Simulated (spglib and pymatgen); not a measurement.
Space group Pnma (No. 62); a = 7.202 Å, b = 4.399 Å, c = 7.102 Å, α = β = γ = 90.00°

```tsv
atom	site	symmetry	x	y	z
Yb	4c	.m.	0.0088	0.7500	0.3129
Ge	4c	.m.	0.2999	0.2500	0.3927
Rh	4c	.m.	0.1467	0.2500	0.0695
```

**Question.** List all atoms of the conventional cell.

**Answer.** 12 atoms, in fractional coordinates:

```tsv
atom	x	y	z
Yb	0.0088	0.7500	0.3129
Yb	0.4912	0.2500	0.8129
Yb	0.5088	0.7500	0.1871
Yb	0.9912	0.2500	0.6871
Ge	0.2001	0.7500	0.8927
Ge	0.2999	0.2500	0.3927
Ge	0.7001	0.7500	0.6073
Ge	0.7999	0.2500	0.1073
Rh	0.1467	0.2500	0.0695
Rh	0.3533	0.7500	0.5695
Rh	0.6467	0.2500	0.4305
Rh	0.8533	0.7500	0.9305
```

Structure: Materials Project mp-20498, relaxed with DFT. (spglib and pymatgen; tolerance 0.01 Å.)
